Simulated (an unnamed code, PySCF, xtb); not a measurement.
Bonds broken one at a time in the series HS-X. Gas-phase values, no solvent. One relaxed conformer stands for each flexible species; it need not be the lowest. Strings in code marks are SMILES.

Quantity: homolytic bond dissociation enthalpy at 298 K (no spin–orbit term), in kcal/mol. Thermal and zero-point terms are GFN2-xTB rigid-rotor harmonic values (xtb).

Level 1: B3LYP-D3(BJ)/def2-TZVP (PySCF)
Level 2: PBE-D3(BJ)/def2-TZVP // B3LYP-D3(BJ)/def2-TZVP (PySCF)
Level 3: frozen-core MP2/cc-pVTZ // B3LYP-D3(BJ)/def2-TZVP (unnamed code)
Level 4: HF/STO-3G // B3LYP-D3(BJ)/def2-TZVP (PySCF)

| species | level 2 | level 3 | level 4 |
|---|---|---|---|
| C–S bond of `CS`, giving `[CH3]` and `[SH]` | 77.3 | 75.9 | 63.6 |
| C–S bond of `O=C(O)S` (S–C–O–H torsion -180°, O–C–S–H torsion 180°), giving `O=[C]O` (O–C–O–H torsion 0°) and `[SH]` | 81.2 | 81.1 | 64.8 |
| C–C bond of `CCS` (C–C–S–H torsion 62°), giving `[CH2]S` and `[CH3]` | 82.3 | 88.4 | 82.0 |
| Si–S bond of `C[Si](C)(C)S` (C–Si–S–H torsion 180°), giving `C[Si](C)C` and `[SH]` | 93.1 | 95.5 | 80.1 |
| C–S bond of `O=CS` (O–C–S–H torsion 0°), giving `[CH]=O` and `[SH]` | 79.5 | 75.7 | 62.7 |
| Si–S bond of `[SiH3]S`, giving `[SH]` and `[SiH3]` | 87.4 | 87.9 | 78.7 |
| C–O bond of `COS` (C–O–S–H torsion 82°), giving `[CH3]` and `[O]S` | 49.8 | 61.1 | 62.5 |
| C–S bond of `CCS` (C–C–S–H torsion 62°), giving `[CH2]C` and `[SH]` | 75.4 | 76.7 | 60.5 |

Problem. What does level 1 give for each?

Solution. 
- C–S bond of `CS`, giving `[CH3]` and `[SH]`: 71.5
- C–S bond of `O=C(O)S` (S–C–O–H torsion -180°, O–C–S–H torsion 180°), giving `O=[C]O` (O–C–O–H torsion 0°) and `[SH]`: 76.1
- C–C bond of `CCS` (C–C–S–H torsion 62°), giving `[CH2]S` and `[CH3]`: 79.1
- Si–S bond of `C[Si](C)(C)S` (C–Si–S–H torsion 180°), giving `C[Si](C)C` and `[SH]`: 91.1
- C–S bond of `O=CS` (O–C–S–H torsion 0°), giving `[CH]=O` and `[SH]`: 72.7
- Si–S bond of `[SiH3]S`, giving `[SH]` and `[SiH3]`: 84.9
- C–O bond of `COS` (C–O–S–H torsion 82°), giving `[CH3]` and `[O]S`: 48.5
- C–S bond of `CCS` (C–C–S–H torsion 62°), giving `[CH2]C` and `[SH]`: 70.2
